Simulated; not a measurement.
# Decaying states in the gap of K2NaCl3

Wanted: the complex bands of K2NaCl3 across its gap.

Calculated with an electronic-structure code; PBE DFT, plane waves, PAW files, in the first sound run; inputs show where later runs differ.

This is a report of a sequence of runs, with most program output left out.

## Step 1: The structure

Symmetry: I4/mmm, No. 139, tetragonal system. Conventional cell: a = 4.406 Å, b = 4.406 Å, c = 18.335 Å, α = 90.00°, β = 90.00°, γ = 90.00°. Nearest to K lie 6 Cl at 3.04 to 3.23 Å. Na has 6 Cl at 2.90 to 3.12 Å nearest. Cl has 1 Na at 2.90 Å and 5 K at 3.12 to 3.23 Å nearest. Nearest to Cl lie 2 K at 3.04 Å and 4 Na at 3.12 Å. Farther neighbours and most contacts between anions are not listed.

## Step 2: Band edges

The energy window and the wavevectors of the next steps follow from the band edges, so these are searched first, off the mesh as well.

input.yaml reads:

```yaml
crystal:
  lattice:
    - [-2.202786, 2.202786, 9.167381]
    - [2.202786, -2.202786, 9.167381]
    - [2.202786, 2.202786, -9.167381]
  atoms:
    - { symbol: K, position: [0.334256, 0.334256, 0.0] }
    - { symbol: K, position: [0.665744, 0.665744, 0.0] }
    - { symbol: Na, position: [0.0, 0.0, 0.0] }
    - { symbol: Cl, position: [0.84209, 0.84209, 0.0] }
    - { symbol: Cl, position: [0.15791, 0.15791, 0.0] }
    - { symbol: Cl, position: [0.5, 0.5, 0.0] }
kpoints:
  mp_grid: { grid: [7, 7, 7] }
  band_path: { path: [VBM, CBM], npoints: 30 }
scf:
  occupations: { method: fixed }
hamiltonian:
  xc: pbe
output:
  eigenvalues: true
```

Launch:

```
$ dft run input.yaml --threads 2 --pin off --max-ram 4096MiB --backend cpu --events-out ev --progress --plain --runs-dir out
```

Run time: 15 s. Hardware: 2 threads of Intel Xeon Platinum 8488C (Sapphire Rapids), shared host; peak memory 0.51 GiB.

This step gave:

```yaml
free_energy: -7811.8274 eV
fermi_energy: 0.6310 eV
gap_on_the_k_mesh: 4.831 eV
gap_on_path: 4.831 eV, by band count; negative where bands overlap
direct_gap_on_path: 4.831 eV
edge_places_on_path: 0, 0 1/A along the path
```

Levels at VBM (eV): -0.90, -0.90, -0.32, -0.32, -0.28, -0.28, -0.02, 0.00, 0.00, 4.83, 6.76, 6.97, 7.35, 7.46.

The searched edges give 4.83 eV, as on the mesh.

## Step 3: Complex bands

This step: PBE DFT, plane waves, PAW files; complex bands by layer matching along the plane's normal.

The same crystal is laid in a cell whose first two vectors span the (001) plane (indices of the standard conventional cell, whose axes can be ordered otherwise than in the bulk input). At fixed energy and wavevector in the plane the solver finds all kz, real and complex. A few wavevectors are listed, (0, 0) and (0.5, 0) in units of the plane's reciprocal vectors; the slowest state needn't be among them.

input.yaml reads:

```yaml
crystal:
  lattice:
    - [4.405572, 0.0, 0.0]
    - [0.0, 4.405572, 0.0]
    - [2.202786, 2.202786, 9.167381]
  atoms:
    - { symbol: K, position: [0.665744, 0.665744, 0.668512] }
    - { symbol: K, position: [0.334256, 0.334256, 0.331488] }
    - { symbol: Na, position: [0.0, 0.0, 0.0] }
    - { symbol: Cl, position: [0.15791, 0.15791, 0.68418] }
    - { symbol: Cl, position: [0.84209, 0.84209, 0.31582] }
    - { symbol: Cl, position: [0.5, 0.5, 0.0] }
kpoints:
  mp_grid: { grid: [5, 5, 5] }
scf:
  occupations: { method: fixed }
hamiltonian:
  xc: pbe
output:
  eigenvalues: true
  transmission:
    leads: [[0, 0]]
    kpoints: [[0.0, 0.0], [0.5, 0.0]]
    e_range: [-1.0, 5.83]
    de: 0.11
```

Elapsed: 28 s, on 2 threads; peak memory 0.7 GiB; 35 s of CPU time.

Numbers from this step:

| Item | Value |
| --- | --- |
| level to which the leads are filled | 2.416 eV from the Fermi level |
| decay constant at the filling level, zone centre | 0.3817 Å⁻¹ |
| decay constant at the filling level, slowest listed point | 0.3817 Å⁻¹ |

K parallel (0, 0); values up to 1.5 1/Å, a degenerate pair printed once or twice; energies at which all values exceed this have no row. The Im kz of the slowest decaying states by energy, zero at the highest filled level on the SCF mesh:

```tsv
energy (eV)	decay 1 (Å⁻¹)	decay 2 (Å⁻¹)	decay 3 (Å⁻¹)	decay 4 (Å⁻¹)
-1.000	0.245	0.881	1.46	1.49
-0.450	0.0805	0.434	0.479	1.35
-0.010	0.0399	0.545	1.40	1.41
0.540	0.282	0.585	0.594	1.34
0.980	0.338	0.603	0.685	1.30
1.530	0.373	0.614	0.739	1.24
1.970	0.383	0.617	0.760	1.19
2.520	0.380	0.615	0.770	1.12
2.960	0.366	0.609	0.769	1.06
3.510	0.332	0.597	0.759	0.989
3.950	0.287	0.584	0.745	0.924
4.500	0.189	0.566	0.721	0.834
5.050	0.544	0.691	0.732	0.961
5.490	0.525	0.635	0.661	0.909
```

K parallel (0.5, 0); values up to 1.5 1/Å, a degenerate pair printed once or twice; energies at which all values exceed this have no row. The Im kz of the slowest decaying states by energy, zero at the highest filled level on the SCF mesh:

```tsv
energy (eV)	decay 1 (Å⁻¹)	decay 2 (Å⁻¹)	decay 3 (Å⁻¹)	decay 4 (Å⁻¹)
-1.00	0.931	0.978	-	-
-0.67	0.256	0.774	0.831	-
-0.34	0.247	0.701	0.752	-
-0.01	0.322	0.747	0.856	-
0.32	0.424	0.885	0.886	-
0.76	0.497	0.896	0.945	-
1.09	0.535	0.892	0.966	-
1.42	0.565	0.882	0.978	-
1.75	0.589	0.868	0.982	-
2.08	0.609	0.849	0.982	-
2.41	0.627	0.826	0.979	-
2.74	0.643	0.800	0.972	-
3.07	0.658	0.770	0.963	-
3.40	0.670	0.738	0.951	-
3.73	0.678	0.705	0.938	-
4.06	0.675	0.680	0.922	1.46
4.50	0.637	0.672	0.899	1.41
4.83	0.610	0.659	0.880	1.37
5.16	0.583	0.640	0.859	1.32
5.49	0.553	0.618	0.836	1.28
5.82	0.520	0.590	0.811	1.23
```

At the listed wavevectors the last open channel is at -0.01 eV and the next at +4.94 eV on the grid. At +2.41 eV, the grid energy nearest the filling level (the middle of the gap on the SCF mesh), the slowest state at the listed wavevectors decays with κ = 0.382 Å⁻¹, its amplitude falling by e over 2.6 Å. Through 1 nm of this crystal that state's transmission falls by exp(−2 × 0.382 Å⁻¹ × 10 Å) = 4.8e-4.

## Step 4: Decay over the two-dimensional zone

The listed points could miss the slowest state, so one energy near mid-gap is solved on a mesh of 12×12.

input.yaml, as its differences from that of step 3:

```diff
@@ -20,6 +20,2 @@
   eigenvalues: true
-  transmission:
-    leads: [[0, 0]]
-    kpoints: [[0.0, 0.0], [0.5, 0.0]]
-    e_range: [-1.0, 5.83]
-    de: 0.11
+  transmission: { leads: [[0, 0]], kmesh: [12, 12], e_range: [2.42, 2.43], de: 0.05 }
```

Elapsed: 33 s, on 2 threads; peak memory 0.72 GiB; 41 s of CPU time.

This step gave:

| Quantity | Value |
| --- | --- |
| least decay constant on the mesh | 0.3816 Å⁻¹ |

Slowest decay constant (1/Å; 0 where a channel is open) over k1 and k2. At 2.4200 eV from the Fermi level.

Ten even steps from '0' (0.382) to '9' (0.670):
```
555788888755
755568886555
875444344457
986422122468
888420002488
888310001388
888420002488
986422122468
875444344457
755568886555
555788888755
557898889875
```
Columns: k1 (b1) from -0.5 to 0.417; rows upwards: k2 (b2) from -0.5 to 0.417.

The least value on the mesh is 0.382 Å⁻¹ at +2.42 eV. At that energy the listed points give about 0.382 Å⁻¹ by interpolation, so the mesh holds no clearly slower state.

## Step 5: Band edges under strain, k-mesh 5×5×5, strain -0.04

This step: PBE DFT, plane waves, PAW files.

The edges again under strain -0.04, with the ions at fixed fractions.

input.yaml, as its differences from that of step 4:

```diff
@@ -4,3 +4,3 @@
     - [0.0, 4.405572, 0.0]
-    - [2.202786, 2.202786, 9.167381]
+    - [2.202786, 2.202786, 8.80068576]
   atoms:
@@ -14,2 +14,3 @@
   mp_grid: { grid: [5, 5, 5] }
+  band_path: { path: [VBM, CBM], npoints: 30 }
 scf:
@@ -20,2 +21 @@
   eigenvalues: true
-  transmission: { leads: [[0, 0]], kmesh: [12, 12], e_range: [2.42, 2.43], de: 0.05 }
```

Elapsed: 12 s, on 2 threads; peak memory 0.46 GiB; 14 s of CPU time.

Numbers from this step:

```yaml
free_energy: -7811.7779 eV
fermi_energy: 0.8974 eV
gap_on_the_k_mesh: 4.978 eV
gap_on_path: 4.978 eV, by band count; negative where bands overlap
direct_gap_on_path: 4.978 eV
```

Levels at VBM (eV): -0.97, -0.97, -0.38, -0.38, -0.32, -0.32, 0.00, 0.00, 0.00, 4.98, 6.73, 7.19, 7.35, 7.62.

The searched edges give 4.98 eV, as on the mesh.

## Step 6: Complex bands under strain, strain -0.04

This step: PBE DFT, plane waves, PAW files; complex bands by layer matching along the plane's normal.

The complex bands of the strained cell.

input.yaml, as its differences from that of step 5:

```diff
@@ -14,3 +14,2 @@
   mp_grid: { grid: [5, 5, 5] }
-  band_path: { path: [VBM, CBM], npoints: 30 }
 scf:
@@ -21 +20,6 @@
   eigenvalues: true
+  transmission:
+    leads: [[0, 0]]
+    kpoints: [[0.0, 0.0], [0.5, 0.0]]
+    e_range: [-1.0, 5.98]
+    de: 0.12
```

It took 42 s on 2 threads; peak memory 0.65 GiB.

Numbers from this step:

| Item | Value |
| --- | --- |
| level to which the leads are filled | 2.489 eV from the Fermi level |
| decay constant at the filling level, zone centre | 0.3812 Å⁻¹ |
| decay constant at the filling level, slowest listed point | 0.3812 Å⁻¹ |

K parallel (0, 0); values up to 1.5 1/Å, a degenerate pair printed once or twice; energies at which all values exceed this have no row. Table of Im kz of the slowest decaying states by energy, zero at the highest filled level on the SCF mesh:

```tsv
energy (eV)	decay 1 (Å⁻¹)	decay 2 (Å⁻¹)	decay 3 (Å⁻¹)	decay 4 (Å⁻¹)
-1.00	0.124	0.144	0.815	1.48
-0.64	0.0692	0.372	0.866	1.11
-0.28	0.462	1.37	1.41	1.46
-0.04	0.496	1.39	1.39	1.44
0.08	0.117	0.290	0.509	1.37
0.44	0.249	0.534	0.539	1.34
0.68	0.292	0.554	0.603	1.31
1.04	0.334	0.569	0.666	1.28
1.40	0.359	0.579	0.703	1.24
1.76	0.374	0.585	0.726	1.20
2.12	0.381	0.588	0.740	1.15
2.48	0.381	0.588	0.746	1.11
2.84	0.375	0.585	0.747	1.06
3.20	0.361	0.580	0.743	1.02
3.56	0.340	0.574	0.736	0.966
3.92	0.309	0.565	0.725	0.911
4.28	0.264	0.555	0.711	0.853
4.52	0.222	0.548	0.700	0.812
4.88	0.108	0.536	0.681	0.745
5.24	0.523	0.659	0.670	0.897
5.60	0.510	0.583	0.634	0.853
5.96	0.0281	0.476	0.496	0.605
```

K parallel (0.5, 0); values up to 1.5 1/Å, a degenerate pair printed once or twice; energies at which all values exceed this have no row. Table of Im kz of the slowest decaying states by energy, zero at the highest filled level on the SCF mesh:

```tsv
energy (eV)	decay 1 (Å⁻¹)	decay 2 (Å⁻¹)	decay 3 (Å⁻¹)	decay 4 (Å⁻¹)
-1.00	0.859	0.933	-	-
-0.76	0.278	0.709	0.827	-
-0.40	0.224	0.634	0.744	-
-0.16	0.136	0.670	0.816	-
-0.04	0.257	0.708	0.833	-
0.08	0.316	0.786	0.845	-
0.44	0.416	0.862	0.879	-
0.68	0.460	0.864	0.909	-
0.92	0.495	0.862	0.929	-
1.28	0.536	0.851	0.946	-
1.52	0.560	0.841	0.953	-
1.76	0.581	0.827	0.956	-
2.12	0.610	0.803	0.956	-
2.36	0.627	0.784	0.954	-
2.60	0.644	0.763	0.950	-
2.84	0.659	0.740	0.945	-
3.20	0.677	0.706	0.935	-
3.44	0.685	0.686	0.926	-
3.68	0.667	0.688	0.917	-
4.04	0.642	0.685	0.901	1.46
4.28	0.626	0.679	0.889	1.43
4.52	0.611	0.670	0.876	1.40
4.88	0.587	0.652	0.855	1.35
5.12	0.571	0.638	0.840	1.32
5.36	0.553	0.622	0.824	1.28
5.72	0.523	0.593	0.798	1.23
5.96	0.500	0.572	0.779	1.19
```

At the listed wavevectors the last open channel is at -0.04 eV and the next at +5.00 eV on the grid. At +2.48 eV, the grid energy nearest the filling level (the middle of the gap on the SCF mesh), the slowest state at the listed wavevectors decays with κ = 0.381 Å⁻¹, its amplitude falling by e over 2.6 Å; the first such run, plane (001), gave 0.382 Å⁻¹.

## Step 7: Band edges under strain, k-mesh 5×5×5, strain -0.02

This step: PBE DFT, plane waves, PAW files.

The edges again under strain -0.02, with the ions at fixed fractions.

input.yaml, as its differences from that of step 6:

```diff
@@ -4,3 +4,3 @@
     - [0.0, 4.405572, 0.0]
-    - [2.202786, 2.202786, 8.80068576]
+    - [2.202786, 2.202786, 8.98403338]
   atoms:
@@ -14,2 +14,3 @@
   mp_grid: { grid: [5, 5, 5] }
+  band_path: { path: [VBM, CBM], npoints: 30 }
 scf:
@@ -20,6 +21 @@
   eigenvalues: true
-  transmission:
-    leads: [[0, 0]]
-    kpoints: [[0.0, 0.0], [0.5, 0.0]]
-    e_range: [-1.0, 5.98]
-    de: 0.12
```

Elapsed: 13 s, on 2 threads; peak memory 0.45 GiB; 15 s of CPU time.

This step gave:

| Quantity | Value |
| --- | --- |
| free energy | -7811.8151 eV |
| Fermi energy | 0.7604 eV |
| gap on the k-mesh | 4.904 eV |
| gap on path | 4.904 eV, by band count; negative where bands overlap |
| direct gap on path | 4.904 eV |

Levels at VBM (eV): -0.94, -0.93, -0.35, -0.35, -0.30, -0.30, -0.01, 0.00, 0.00, 4.90, 6.75, 7.08, 7.35, 7.54.

The searched edges give 4.90 eV, as on the mesh.

## Step 8: Complex bands under strain, strain -0.02

This step: PBE DFT, plane waves, PAW files; complex bands by layer matching along the plane's normal.

input.yaml, as its differences from that of step 7:

```diff
@@ -14,3 +14,2 @@
   mp_grid: { grid: [5, 5, 5] }
-  band_path: { path: [VBM, CBM], npoints: 30 }
 scf:
@@ -21 +20,6 @@
   eigenvalues: true
+  transmission:
+    leads: [[0, 0]]
+    kpoints: [[0.0, 0.0], [0.5, 0.0]]
+    e_range: [-1.0, 5.9]
+    de: 0.12
```

The job ended after 27 s (2 threads; peak memory 0.67 GiB).

This step gave:

* level to which the leads are filled: 2.452 eV from the Fermi level
* decay constant at the filling level, zone centre: 0.3810 Å⁻¹
* decay constant at the filling level, slowest listed point: 0.381 Å⁻¹

K parallel (0, 0); values up to 1.5 1/Å, a degenerate pair printed once or twice; energies at which all values exceed this have no row. Table of Im kz of the slowest decaying states by energy, zero at the highest filled level on the SCF mesh:

```tsv
energy (eV)	decay 1 (Å⁻¹)	decay 2 (Å⁻¹)	decay 3 (Å⁻¹)	decay 4 (Å⁻¹)
-1.000	0.196	0.849	1.48	1.48
-0.520	0.0829	0.437	0.546	1.30
-0.040	0.519	1.39	1.40	1.45
0.440	0.256	0.547	0.560	1.35
1.040	0.339	0.587	0.679	1.28
1.520	0.369	0.598	0.726	1.23
2.000	0.382	0.602	0.749	1.18
2.480	0.381	0.601	0.758	1.12
2.960	0.369	0.596	0.758	1.06
3.440	0.343	0.587	0.750	0.991
4.040	0.286	0.572	0.732	0.902
4.520	0.204	0.556	0.711	0.822
5.000	0.539	0.684	0.732	0.947
5.480	0.520	0.626	0.652	0.890
```

K parallel (0.5, 0); values up to 1.5 1/Å, a degenerate pair printed once or twice; energies at which all values exceed this have no row. The Im kz of the slowest decaying states by energy, zero at the highest filled level on the SCF mesh:

```tsv
energy (eV)	decay 1 (Å⁻¹)	decay 2 (Å⁻¹)	decay 3 (Å⁻¹)	decay 4 (Å⁻¹)
-1.00	0.897	0.957	-	-
-0.76	0.243	0.783	0.857	-
-0.40	0.275	0.637	0.728	-
-0.16	0.171	0.702	0.823	-
-0.04	0.281	0.708	0.843	-
0.08	0.337	0.797	0.857	-
0.32	0.407	0.871	0.873	-
0.68	0.473	0.881	0.923	-
0.92	0.505	0.879	0.943	-
1.16	0.532	0.874	0.956	-
1.52	0.566	0.860	0.966	-
1.76	0.585	0.848	0.969	-
2.00	0.602	0.834	0.970	-
2.24	0.617	0.818	0.968	-
2.60	0.639	0.789	0.963	-
2.84	0.652	0.768	0.957	-
3.08	0.664	0.745	0.951	-
3.32	0.674	0.721	0.943	-
3.68	0.683	0.688	0.929	-
3.92	0.668	0.684	0.918	1.47
4.16	0.650	0.681	0.906	1.45
4.52	0.623	0.671	0.887	1.40
4.76	0.606	0.661	0.873	1.37
5.00	0.588	0.648	0.859	1.34
5.24	0.569	0.633	0.843	1.31
5.60	0.538	0.606	0.817	1.26
5.84	0.515	0.586	0.799	1.22
```

At the listed wavevectors the last open channel is at -0.04 eV and the next at +5.00 eV on the grid. At +2.48 eV, the grid energy nearest the filling level (the middle of the gap on the SCF mesh), the slowest state at the listed wavevectors decays with κ = 0.381 Å⁻¹, its amplitude falling by e over 2.6 Å; the first such run, plane (001), gave 0.382 Å⁻¹.

## Step 9: Band edges under strain, k-mesh 5×5×5, strain 0.02

This step: PBE DFT, plane waves, PAW files.

The edges again under strain +0.02, with the ions at fixed fractions.

input.yaml, as its differences from that of step 8:

```diff
@@ -4,3 +4,3 @@
     - [0.0, 4.405572, 0.0]
-    - [2.202786, 2.202786, 8.98403338]
+    - [2.202786, 2.202786, 9.35072862]
   atoms:
@@ -14,2 +14,3 @@
   mp_grid: { grid: [5, 5, 5] }
+  band_path: { path: [VBM, CBM], npoints: 30 }
 scf:
@@ -20,6 +21 @@
   eigenvalues: true
-  transmission:
-    leads: [[0, 0]]
-    kpoints: [[0.0, 0.0], [0.5, 0.0]]
-    e_range: [-1.0, 5.9]
-    de: 0.12
```

The job ended after 13 s (2 threads; peak memory 0.47 GiB; 16 s of CPU time).

Levels at VBM (eV): -0.87, -0.86, -0.30, -0.30, -0.26, -0.26, -0.02, 0.00, 0.00, 4.76, 6.78, 6.86, 7.34, 7.38.

The searched edges give 4.76 eV, as on the mesh.

For the gap on the k-mesh, step 5 gave 4.98 eV; this run, with strain 0.02, gives 4.76 eV. That is -36 meV per 1 % of strain between these two points.

## Step 10: Complex bands under strain, strain 0.02

This step: PBE DFT, plane waves, PAW files; complex bands by layer matching along the plane's normal.

input.yaml, as its differences from that of step 9:

```diff
@@ -14,3 +14,2 @@
   mp_grid: { grid: [5, 5, 5] }
-  band_path: { path: [VBM, CBM], npoints: 30 }
 scf:
@@ -21 +20,6 @@
   eigenvalues: true
+  transmission:
+    leads: [[0, 0]]
+    kpoints: [[0.0, 0.0], [0.5, 0.0]]
+    e_range: [-1.0, 5.76]
+    de: 0.11
```

Elapsed: 28 s, on 2 threads; peak memory 0.72 GiB.

K parallel (0, 0); values up to 1.5 1/Å, a degenerate pair printed once or twice; energies at which all values exceed this have no row. The Im kz of the slowest decaying states by energy, zero at the highest filled level on the SCF mesh:

```tsv
energy (eV)	decay 1 (Å⁻¹)	decay 2 (Å⁻¹)	decay 3 (Å⁻¹)	decay 4 (Å⁻¹)
-1.000	0.288	0.912	1.44	1.49
-0.450	0.0843	0.479	0.503	1.36
-0.010	0.0482	0.566	1.40	1.42
0.540	0.287	0.604	0.607	1.35
0.980	0.343	0.620	0.698	1.30
1.530	0.375	0.630	0.752	1.24
1.970	0.384	0.631	0.773	1.19
2.520	0.379	0.628	0.782	1.13
2.960	0.363	0.620	0.781	1.07
3.510	0.326	0.608	0.770	0.997
3.950	0.278	0.594	0.756	0.932
4.500	0.169	0.574	0.731	0.843
5.050	0.551	0.700	0.741	0.980
5.490	0.0336	0.530	0.646	0.670
```

At the listed wavevectors the last open channel is at -0.01 eV and the next at +4.83 eV on the grid. At +2.41 eV, the grid energy nearest the filling level (the middle of the gap on the SCF mesh), the slowest state at the listed wavevectors decays with κ = 0.382 Å⁻¹, its amplitude falling by e over 2.6 Å; the first such run, plane (001), gave 0.382 Å⁻¹.

(Part 1 of 2 ends here.)

[Logs are printed without paths, hosts, clocks, repeated set-up lines and the standing remarks that a program may print on its own settings, such as how far it seeks lower states.]

[Hosts, paths, dates, database ids (printed as entryN), source tags and the programs' standing remarks are cut or masked in the printed files.]
